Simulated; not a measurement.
# Cu/BN/Cu: the effect of an inserted layer

Aim: how does a layer inserted at one face change the conductance of Cu/BN/Cu? Both electrodes are Cu fcc(111); the barrier is BN wurtzite(0001) (whole bilayers). In the first transport cell, after relaxation, the nearest pair of electrode and barrier is Cu–N at 2.00 Å, along the normal, at the lower face and Cu–N at 2.42 Å, along the normal, at the upper one. Added layers are forced onto the same net, whatever their own spacing. All share a net of side 2.567 Å, which strains the lower electrode by +0.0 % and the barrier by +0.3 %, against typed lattice constants near PBE's. The first steps treat the bulk electrodes alone.

Calculated with an electronic-structure code; PBE DFT, plane waves, PAW files, in the first sound run; inputs show where later runs differ.

Most raw output is cut from this account.

## 1. The structure

The structure is cubic, space group Fm-3m (No. 225). The conventional cell has a = 3.630 Å, b = 3.630 Å, c = 3.630 Å, α = 90.00°, β = 90.00°, γ = 90.00°. Nearest to Cu lie 12 Cu at 2.57 Å.

## 2. The strained electrode

The electrode is held to the junction's net and relaxed along the normal; its spacing is used for the ideal lead layers.

input.yaml

```yaml
crystal:
  lattice:
    - [2.567, 0.0, 0.0]
    - [-1.2835, 2.2230872115, 0.0]
    - [0.0, 0.0, 6.2869974147]
  atoms:
    - { symbol: Cu, position: [0.0, 0.0, 0.0] }
    - { symbol: Cu, position: [0.3333333333, 0.6666666667, 0.3333333333] }
    - { symbol: Cu, position: [0.6666666667, 0.3333333333, 0.6666666667] }
kpoints:
  mp_grid: { grid: [18, 18, 5] }
scf:
  occupations: { method: fermi_dirac, width: 0.1 }
  max_iter: 150
hamiltonian:
  xc: pbe
relax:
  f_tol: 0.01
  max_steps: 40
  cell: { fix: [a, b, angles] }
```

Started as:

```console
$ dft run input.yaml --threads 4 --pin off --max-ram 12288MiB --backend cpu --events-out ev --progress --plain --runs-dir out
```

It took 10 s on 4 threads of Arm Neoverse V1, shared host; peak memory 0.45 GiB; 37 s of CPU time.

Little changed from the start: no atom moved by 0.005 Å and no cell edge by 0.1 %.

This step gave:

- free energy: -19875.5382 eV
- Fermi energy: 16.53 eV
- pressure: 0.06686 GPa

## 3. Relaxing the interfaces, 16 atoms

System of this step: Cu/BN/Cu. The cell holds 16 atoms: 8 Cu, 4 N and 4 B. Its edges and angles: a = 2.567 Å, b = 2.567 Å, c = 39.146 Å, α = 90.0°, β = 90.0°, γ = 120.0°. Vacuum lies along c.

The starting distances are typed guesses, too rough for a quantity that is exponential in distance. A short slab in vacuum serves: only the barrier and the layers next to it are taken over, and later cells can add or drop layers in the barrier's middle. The dipole correction removes the field that unlike faces would set up across the vacuum.

input.yaml

```yaml
crystal:
  lattice:
    - [2.567, 0.0, 0.0]
    - [-1.2835, 2.2230872115, 0.0]
    - [0.0, 0.0, 39.1455354841]
  atoms:
    - { symbol: Cu, position: [0.0, 0.0, 0.2043655784] }
    - { symbol: Cu, position: [0.33333333, 0.66666667, 0.2579008227] }
    - { symbol: Cu, position: [0.66666667, 0.33333333, 0.3114360669] }
    - { symbol: Cu, position: [0.0, 0.0, 0.3649713112] }
    - { symbol: "N", position: [0.0, 0.0, 0.4181063616] }
    - { symbol: B, position: [0.33333333, 0.66666667, 0.4313720923] }
    - { symbol: "N", position: [0.33333333, 0.66666667, 0.4720320962] }
    - { symbol: B, position: [0.0, 0.0, 0.4852978269] }
    - { symbol: "N", position: [0.0, 0.0, 0.5259578308] }
    - { symbol: B, position: [0.33333333, 0.66666667, 0.5392235616] }
    - { symbol: "N", position: [0.33333333, 0.66666667, 0.5798835655] }
    - { symbol: B, position: [0.0, 0.0, 0.5931492962] }
    - { symbol: Cu, position: [0.33333333, 0.66666667, 0.6350286888] }
    - { symbol: Cu, position: [0.66666667, 0.33333333, 0.6885639331] }
    - { symbol: Cu, position: [0.0, 0.0, 0.7420991773] }
    - { symbol: Cu, position: [0.33333333, 0.66666667, 0.7956344216] }
kpoints:
  mp_grid: { grid: [12, 12, 1] }
scf:
  occupations: { method: fermi_dirac, width: 0.1 }
  max_iter: 150
hamiltonian:
  xc: pbe
efield:
  axis: 3
  dipole_correction: true
relax:
  f_tol: 0.04
  max_steps: 60
output:
  forces: true
```

The job ended after 73 s (4 threads; peak memory 0.99 GiB; 4.8 min of CPU time).

Step by step:

```tsv
step	energy less that of the first step (eV)	largest force component (eV/Å)
1	0.0000	1.9508
2	-0.2095	1.0587
3	-0.3585	0.3692
4	-0.3701	0.2193
5	-0.3753	0.0384
6	-0.3753	0.0385
```

Forces are held to the 6 operations that the run works with; a distortion that breaks them can't arise in this run.

The atoms that moved most (Å):

```tsv
atom	dx	dy	dz	length
Cu14	0.000	0.000	0.234	0.234
Cu13	0.000	0.000	0.212	0.212
Cu15	0.000	0.000	0.212	0.212
Cu16	0.000	0.000	0.194	0.194
B6	0.000	0.000	-0.189	0.189
B8	0.000	0.000	-0.147	0.147
B10	0.000	0.000	-0.126	0.126
N5	0.000	0.000	-0.106	0.106
```

Final coordinates:

```cif
data_structure
_symmetry_space_group_name_H-M 'P 1'
_symmetry_Int_Tables_number 1
_cell_length_a 2.5670
_cell_length_b 2.5670
_cell_length_c 39.1455
_cell_angle_alpha 90.000
_cell_angle_beta 90.000
_cell_angle_gamma 120.000
_cell_volume 223.39
loop_
_atom_site_label
_atom_site_type_symbol
_atom_site_fract_x
_atom_site_fract_y
_atom_site_fract_z
_atom_site_occupancy
Cu1 Cu 0.00000 0.00000 0.20547 1
Cu2 Cu 0.33333 0.66667 0.25828 1
Cu3 Cu 0.66667 0.33333 0.31159 1
Cu4 Cu 0.00000 0.00000 0.36437 1
N5 N 0.00000 0.00000 0.41540 1
B6 B 0.33333 0.66667 0.42655 1
N7 N 0.33333 0.66667 0.46941 1
B8 B 0.00000 0.00000 0.48154 1
N9 N 0.00000 0.00000 0.52382 1
B10 B 0.33333 0.66667 0.53600 1
N11 N 0.33333 0.66667 0.57854 1
B12 B 0.00000 0.00000 0.59098 1
Cu13 Cu 0.33333 0.66667 0.64045 1
Cu14 Cu 0.66667 0.33333 0.69453 1
Cu15 Cu 0.00000 0.00000 0.74751 1
Cu16 Cu 0.33333 0.66667 0.80058 1
```

Numbers from this step:

| Quantity | Value |
| --- | --- |
| free energy | -55167.1684 eV |
| Fermi energy | 7.958 eV |
| work function, upper face | 4.794 eV |
| work function, lower face | 4.805 eV |
| dipole moment | 3.52e-4 e·Å |
| dipole field | 2.85e-4 V/Å |

The largest force component on a free atom ends at 0.039 eV/Å. The work functions of the outer faces are 4.80 and 4.79 eV.

## 4. The open system: T(E), inserted clean, atomic planes in the barrier 8

This step: PBE DFT, plane waves, PAW files; ballistic transmission by layer matching between semi-infinite leads.

System of this step: Cu/BN/Cu. The cell holds 24 atoms: 16 Cu, 4 N and 4 B. Cell: a = 2.567 Å, b = 2.567 Å, c = 54.126 Å, α = 90.0°, β = 90.0°, γ = 120.0°. Regions: left electrode, 8 atoms (8 Cu); barrier, 8 atoms (4 N and 4 B); right electrode, 8 atoms (8 Cu). Vacuum lies along c.

The relaxed core is set between ideal electrode layers (this cell holds 8 atomic planes between the electrodes; where that differs from the relaxed slab, whole periods were copied in or cut out without a new relaxation), which the solver continues as semi-infinite leads. A wide energy window on a coarse mesh (18×18) shows where the Fermi level lies against the barrier's bands; the projected density of states shows how far the metals' states reach in.

input.yaml

```yaml
crystal:
  lattice:
    - [2.567, 0.0, 0.0]
    - [-1.2835, 2.2230872115, 0.0]
    - [0.0, 0.0, 54.126038094]
  atoms:
    - { symbol: Cu, position: [0.66666667, 0.33333333, 0.1293277736] }
    - { symbol: Cu, position: [0.0, 0.0, 0.168026851] }
    - { symbol: Cu, position: [0.33333333, 0.66666667, 0.2067259283] }
    - { symbol: Cu, position: [0.66666667, 0.33333333, 0.2454250057] }
    - { symbol: Cu, position: [0.0, 0.0, 0.2841240831] }
    - { symbol: Cu, position: [0.33333333, 0.66666667, 0.3228231605] }
    - { symbol: Cu, position: [0.66666667, 0.33333333, 0.3615222379] }
    - { symbol: Cu, position: [0.0, 0.0, 0.3996972338] }
    - { symbol: "N", position: [0.0, 0.0, 0.4365967963] }
    - { symbol: B, position: [0.33333333, 0.66666667, 0.4446642812] }
    - { symbol: "N", position: [0.33333333, 0.66666667, 0.4756638575] }
    - { symbol: B, position: [0.0, 0.0, 0.4844342763] }
    - { symbol: "N", position: [0.0, 0.0, 0.5150094922] }
    - { symbol: B, position: [0.33333333, 0.66666667, 0.5238206711] }
    - { symbol: "N", position: [0.33333333, 0.66666667, 0.5545865271] }
    - { symbol: B, position: [0.0, 0.0, 0.5635818846] }
    - { symbol: Cu, position: [0.33333333, 0.66666667, 0.5993651944] }
    - { symbol: Cu, position: [0.66666667, 0.33333333, 0.6384777621] }
    - { symbol: Cu, position: [0.0, 0.0, 0.6771768395] }
    - { symbol: Cu, position: [0.33333333, 0.66666667, 0.7158759169] }
    - { symbol: Cu, position: [0.66666667, 0.33333333, 0.7545749943] }
    - { symbol: Cu, position: [0.0, 0.0, 0.7932740717] }
    - { symbol: Cu, position: [0.33333333, 0.66666667, 0.831973149] }
    - { symbol: Cu, position: [0.66666667, 0.33333333, 0.8706722264] }
kpoints:
  mp_grid: { grid: [12, 12, 1] }
scf:
  occupations: { method: fermi_dirac, width: 0.1 }
  max_iter: 150
hamiltonian:
  xc: pbe
output:
  transmission:
    kmesh: [18, 18]
    e_range: [-4, 2]
    de: 0.1
    leads: [[3, 4], [20, 21]]
  dos: { projected: true, e_range: [-6, 5], de: 0.05 }
  write_potential: true
  write_density: true
  volumetric_format: npy
```

Wall time 2.2 min (4 threads); peak memory 2.2 GiB; 8.7 min of CPU time.

Numbers from this step:

```
free energy                                         : -108168.6042 eV
Fermi energy                                        : 11.02 eV
level to which the leads are filled                 : 0 eV from the Fermi level
transmission at the Fermi level (a spin, zone mean) : 0.01989
channels of the lower lead                          : 0.8056
channels of the upper lead                          : 0.8056
potential step in the lower lead                    : 25 meV
potential step in the upper lead                    : 22.2 meV
```

One spin. The transmission, zone mean by energy, zero at the Fermi level:

```tsv
energy (eV)	transmission, zone mean
-4.00	0.413
-3.80	0.165
-3.70	0.133
-3.50	0.0877
-3.40	0.110
-3.20	0.149
-3.00	0.109
-2.90	0.164
-2.70	0.0893
-2.50	0.0558
-2.40	0.106
-2.20	0.118
-2.10	0.175
-1.90	0.150
-1.70	0.130
-1.60	0.101
-1.40	0.0870
-1.20	0.0713
-1.10	0.0650
-0.90	0.0575
-0.80	0.0540
-0.70	0.0857
-0.60	0.0489
-0.40	0.0330
-0.30	0.0298
-0.10	0.0234
0.00	0.0199
0.10	0.0156
0.20	0.0136
0.40	0.00805
0.50	0.00699
0.70	0.00487
0.90	0.00227
1.00	0.00196
1.20	0.00139
1.40	0.00117
1.50	0.00108
1.70	9.4e-4
1.80	9.0e-4
2.00	8.5e-4
```

One spin. The open channels, zone mean by energy, zero at the Fermi level:

```tsv
energy (eV)	lower lead	upper lead
-4.00	1.03	1.06
-3.70	1.05	1.05
-3.40	1.38	1.27
-3.10	1.63	1.66
-2.90	1.62	1.58
-2.60	1.55	1.51
-2.30	1.75	1.81
-2.00	1.61	1.61
-1.70	1.94	1.94
-1.40	0.614	0.540
-1.10	0.614	0.577
-0.90	0.676	0.676
-0.60	0.713	0.713
-0.30	0.806	0.769
0.00	0.806	0.806
0.30	0.787	0.806
0.60	0.843	0.824
0.90	0.843	0.843
1.10	0.843	0.843
1.40	0.824	0.824
1.70	0.815	0.815
2.00	0.815	0.815
```

Transmission over k1 and k2. At 0.0000 eV from the Fermi level.

Ten even steps from '_' (0.000) to '@' (0.229):
```
____________________________________
____________________________________
____________________________________
____________________________________
____________..::..__________________
__________..==####==..______________
__________::##@@++@@##::____________
__________..##++____++##..__________
____________==@@______@@==__________
____________..##++____++##..________
______________::##@@++@@##::________
________________..==####==..________
____________________..::..__________
____________________________________
____________________________________
____________________________________
____________________________________
____________________________________
```
Columns: k1 (b1) from -0.5 to 0.444; rows upwards: k2 (b2) from -0.5 to 0.444.

Open channels of the lower lead over k1 and k2. At 0.0000 eV from the Fermi level.

Ten even steps from '0' (0.00) to '9' (1.00):
```
999999999990000000
999999999999000000
999999999999900000
999999999999990000
999999999999999000
999999999999999900
999999999999999990
999999990099999999
999999990009999999
999999999009999999
909999999999999999
900999999999999999
900099999999999999
900009999999999999
900000999999999999
900000099999999999
900000009999999999
999999999999999999
```
Columns: k1 (b1) from -0.5 to 0.444; rows upwards: k2 (b2) from -0.5 to 0.444.

Projected DOS an atom over height of the atomic layer and energy from the Fermi level. Layers: Cu Cu Cu Cu Cu Cu Cu Cu BN N B N B N B Cu Cu Cu Cu Cu Cu Cu Cu; projections on atoms miss part of the total, and the computed bands can run out at the top of the range; a column is the mean of 2 neighbouring layers, the last of those left over.

Values in states/eV, 22 rows by 12 columns, each cell a mean:
```
0.10 0.13 0.15 0.12 0.02 0.02 0.07 0.14 0.16 0.17 0.15 0.10
0.08 0.16 0.19 0.15 0.02 0.01 0.02 0.09 0.11 0.17 0.13 0.05
0.05 0.09 0.12 0.13 0.02 0.01 0.02 0.13 0.08 0.05 0.05 0.04
0.05 0.05 0.05 0.07 0.01 0.00 0.03 0.20 0.09 0.05 0.06 0.05
0.09 0.08 0.07 0.10 0.01 0.00 0.01 0.14 0.06 0.08 0.09 0.09
0.12 0.10 0.08 0.12 0.01 0.00 0.01 0.12 0.08 0.10 0.11 0.11
0.15 0.13 0.11 0.13 0.02 0.00 0.02 0.13 0.12 0.12 0.15 0.15
0.19 0.16 0.16 0.15 0.02 0.00 0.02 0.12 0.15 0.17 0.18 0.18
0.21 0.19 0.19 0.17 0.03 0.01 0.03 0.18 0.19 0.19 0.20 0.23
0.26 0.23 0.23 0.23 0.05 0.01 0.04 0.22 0.23 0.23 0.24 0.27
0.28 0.27 0.27 0.49 0.14 0.02 0.04 0.22 0.28 0.28 0.28 0.32
0.33 0.33 0.34 0.57 0.20 0.03 0.04 0.26 0.36 0.32 0.30 0.36
0.91 0.72 0.72 1.31 0.21 0.04 0.04 0.21 0.65 0.84 0.99 1.34
4.82 4.08 4.09 3.82 0.31 0.08 0.05 1.04 4.26 4.13 4.17 5.21
3.34 3.32 3.31 3.35 0.43 0.13 0.09 1.72 3.37 3.28 3.05 3.84
4.24 3.58 3.58 3.70 0.45 0.18 0.11 1.90 3.34 3.64 3.69 4.77
2.47 3.04 3.04 2.50 0.57 0.29 0.17 2.05 2.97 2.91 2.82 2.04
1.87 2.02 2.04 2.00 0.54 0.45 0.26 1.33 2.19 2.16 2.17 1.54
1.49 1.80 1.77 1.57 0.64 0.57 0.39 1.32 1.78 1.69 1.80 0.90
0.72 0.99 0.98 0.74 0.42 0.42 0.29 0.60 0.96 0.93 0.94 0.44
0.33 0.42 0.43 0.35 0.34 0.47 0.38 0.30 0.42 0.41 0.38 0.27
0.21 0.26 0.25 0.23 0.44 0.45 0.40 0.23 0.26 0.26 0.23 0.19
```
Columns: height of the atomic layer (Å) from 8.05 to 47.1 (not evenly spaced); rows upwards: energy from the Fermi level (eV) from -6 to 5.

At the Fermi level the transmission is 0.020, as a zone mean for one spin on this coarse mesh. At the Fermi level the layers of this cell's barrier hold from 0.0097 to 0.24 states an eV and atom. In the worse lead the potential repeats within 25 meV, which the program lets pass.

## 5. Conductance, inserted clean, atomic planes in the barrier 8

The conductance needs T(E) within ten thermal energies of the Fermi level, on steps under 1.5 kT, and a finer mesh (36×36), since the current can rest on few wavevectors.

Edit input.yaml of step 4 so:

```diff
@@ -39,9 +39,5 @@
   transmission:
-    kmesh: [18, 18]
-    e_range: [-4, 2]
-    de: 0.1
+    kmesh: [36, 36]
+    e_range: [-0.26, 0.27]
+    de: 0.0375
     leads: [[3, 4], [20, 21]]
-  dos: { projected: true, e_range: [-6, 5], de: 0.05 }
-  write_potential: true
-  write_density: true
-  volumetric_format: npy
```

Run time: 1.9 min. Hardware: 4 threads; peak memory 1.9 GiB.

This step gave:

| Property | Result |
| --- | --- |
| transmission at the Fermi level (a spin, zone mean) | 0.01924 |
| channels of the lower lead | 0.7940 |
| channels of the upper lead | 0.7847 |
| ballistic conductance of the lower lead | 1.07e15 S/m² |
| ballistic conductance of the upper lead | 1.07e15 S/m² |
| junction conductance | 2.61e13 S/m² |
| error estimates by source, in the log's order | 0.2, 0, 9.2, 7.8, 9.4 % |
| resistance-area product beyond the leads | 0.03736 Ω um² |

One spin. The transmission, zone mean by energy, zero at the Fermi level:

```tsv
energy (eV)	transmission, zone mean
-0.260	0.0275
-0.223	0.0263
-0.185	0.0250
-0.147	0.0237
-0.110	0.0224
-0.072	0.0214
-0.035	0.0203
0.003	0.0192
0.040	0.0180
0.077	0.0166
0.115	0.0150
0.152	0.0143
0.190	0.0137
0.228	0.0130
0.265	0.0123
```

One spin. Open channels, zone mean against energy, zero at the Fermi level:

```tsv
energy (eV)	lower lead	upper lead
-0.260	0.780	0.789
-0.223	0.780	0.780
-0.185	0.780	0.780
-0.147	0.780	0.780
-0.110	0.785	0.780
-0.072	0.785	0.785
-0.035	0.785	0.785
0.003	0.794	0.785
0.040	0.794	0.794
0.077	0.803	0.799
0.115	0.831	0.803
0.152	0.822	0.822
0.190	0.822	0.822
0.228	0.822	0.822
0.265	0.822	0.822
```

Transmission over k1 and k2. At 0.0025 eV from the Fermi level.

Ten even steps from '0' (0.000) to '9' (0.224), each cell a mean:
```
000000000000000000000000000000000000
000000000000000000000000000000000000
000000000000000000000000000000000000
000000000000000000000000000000000000
000000000000000000000000000000000000
000000000000111110000000000000000000
000000000012345543210000000000000000
000000000123578988753200000000000000
000000000124799434588631000000000000
000000000014796000015974200000000000
000000000002589000000397410000000000
000000000001258820000079631000000000
000000000000124786110179742000000000
000000000000001357988998642100000000
000000000000000012456665421000000000
000000000000000000112232210000000000
000000000000000000000000000000000000
000000000000000000000000000000000000
000000000000000000000000000000000000
000000000000000000000000000000000000
000000000000000000000000000000000000
000000000000000000000000000000000000
```
Columns: k1 (b1) from -0.5 to 0.472; rows upwards: k2 (b2) from -0.5 to 0.472.

G = 2.6e13 S/m² (1/G = 0.0383 Ω µm²). The largest error estimate is 9.4 %, from the leads' distance from neutrality. In the worse lead the potential repeats within 25 meV, which the program lets pass, though it still puts 7.8 % of error on the junction's conductance through them. By hand, Landauer's formula with T at one energy: G = (e²/h) ΣT / A = 3.874e-5 S × 0.0385 / 5.707 Å² = 2.6e13 S/m², with T summed over both spins. The printed value averages T over the Fermi window and is 1.00 times this.

## 6. Relaxing the interfaces, 18 atoms, inserted 2 monolayer of Mg at the left face

This step: PBE DFT, plane waves, PAW files.

System of this step: Cu/2 monolayer of Mg/BN/Cu. The cell holds 18 atoms: 8 Cu, 2 Mg, 4 N and 4 B. Cell: a = 2.567 Å, b = 2.567 Å, c = 43.618 Å, α = 90.0°, β = 90.0°, γ = 120.0°. Vacuum lies along c.

The new interface needs a relaxation of its own, since bond lengths at the faces set the dipole and the overlap. A short slab in vacuum serves: only the barrier and the layers next to it are taken over, and later cells can add or drop layers in the barrier's middle. The dipole correction removes the field that unlike faces would set up across the vacuum.

input.yaml

```yaml
crystal:
  lattice:
    - [2.567, 0.0, 0.0]
    - [-1.2835, 2.2230872115, 0.0]
    - [0.0, 0.0, 43.6179354132]
  atoms:
    - { symbol: Cu, position: [0.0, 0.0, 0.1834107902] }
    - { symbol: Cu, position: [0.33333333, 0.66666667, 0.2314567553] }
    - { symbol: Cu, position: [0.66666667, 0.33333333, 0.2795027205] }
    - { symbol: Cu, position: [0.0, 0.0, 0.3275486856] }
    - { symbol: Mg, position: [0.33333333, 0.66666667, 0.3814714563] }
    - { symbol: Mg, position: [0.66666667, 0.33333333, 0.4280211149] }
    - { symbol: "N", position: [0.66666667, 0.33333333, 0.4777712917] }
    - { symbol: B, position: [0.0, 0.0, 0.4896768101] }
    - { symbol: "N", position: [0.0, 0.0, 0.5261677079] }
    - { symbol: B, position: [0.66666667, 0.33333333, 0.5380732263] }
    - { symbol: "N", position: [0.66666667, 0.33333333, 0.5745641242] }
    - { symbol: B, position: [0.0, 0.0, 0.5864696426] }
    - { symbol: "N", position: [0.0, 0.0, 0.6229605404] }
    - { symbol: B, position: [0.66666667, 0.33333333, 0.6348660588] }
    - { symbol: Cu, position: [0.0, 0.0, 0.6724513144] }
    - { symbol: Cu, position: [0.33333333, 0.66666667, 0.7204972795] }
    - { symbol: Cu, position: [0.66666667, 0.33333333, 0.7685432447] }
    - { symbol: Cu, position: [0.0, 0.0, 0.8165892098] }
kpoints:
  mp_grid: { grid: [12, 12, 1] }
scf:
  occupations: { method: fermi_dirac, width: 0.1 }
  max_iter: 150
hamiltonian:
  xc: pbe
efield:
  axis: 3
  dipole_correction: true
relax:
  f_tol: 0.04
  max_steps: 60
output:
  forces: true
```

Run time: 2 min. Hardware: 4 threads; peak memory 1.2 GiB.

Relaxation path:

```tsv
step	energy less that of the first step (eV)	largest force component (eV/Å)
1	0.0000	3.9716
2	-0.8043	1.3687
3	-1.0747	0.4446
4	-1.1517	0.2407
5	-1.1603	0.4571
6	-1.1834	0.0696
7	-1.1837	0.0101
```

The run keeps the 6 symmetry operations that it works with, so distortions that break them were not tested.

The atoms that moved most (Å):

```tsv
atom	dx	dy	dz	length
Mg5	0.000	0.000	-0.592	0.592
Cu4	0.000	0.000	-0.558	0.558
Cu3	0.000	0.000	-0.558	0.558
Cu2	0.000	0.000	-0.544	0.544
Cu1	0.000	0.000	-0.526	0.526
Cu16	0.000	0.000	0.454	0.454
Cu17	0.000	0.000	0.433	0.433
Cu15	0.000	0.000	0.431	0.431
```

Numbers from this step:

| Item | Value |
| --- | --- |
| free energy | -59013.3327 eV |
| Fermi energy | 8.430 eV |

The largest force component on a free atom ends at 0.010 eV/Å. At one or more of this run's solves the program warned of density in the dipole ramp over its bound, where dipole, forces and levels can be off.

(Part 1 of 3 ends here.)

[Logs are printed without paths, hosts, clocks, repeated set-up lines and the standing remarks that a program may print on its own settings, such as how far it seeks lower states.]

[Hosts, paths, dates, database ids (printed as entryN), source tags and the programs' standing remarks are cut or masked in the printed files.]
